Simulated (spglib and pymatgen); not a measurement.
RbAg3Se2: monoclinic, a = 16.6371 Å, b = 4.3959 Å, c = 8.9979 Å, α = 90.00°, β = 113.61°, γ = 90.00°.

Give the spacings of the planes (331) and (313) and the angle between them.

d(331) = 1.363 Å, d(313) = 1.889 Å, angle between normals 44.6°; both lie in the zone [4 -3 -3].

Give the spacings of the planes (102) and (2 -1 1) and the angle between them.

d(102) = 3.630 Å, d(2 -1 1) = 3.220 Å, angle between normals 50.9°; both lie in the zone [2 3 -1].

Give the spacings of the planes (3 -2 1) and (322) and the angle between them.

d(3 -2 1) = 1.891 Å, d(322) = 1.708 Å, angle between normals 110.8°; both lie in the zone [-2 -1 4].

The structure is the DFT-relaxed one (GGA, GGA+U or r2SCAN) of Materials Project entry mp-10477. Analysis: spglib and pymatgen, 0.01 Å.
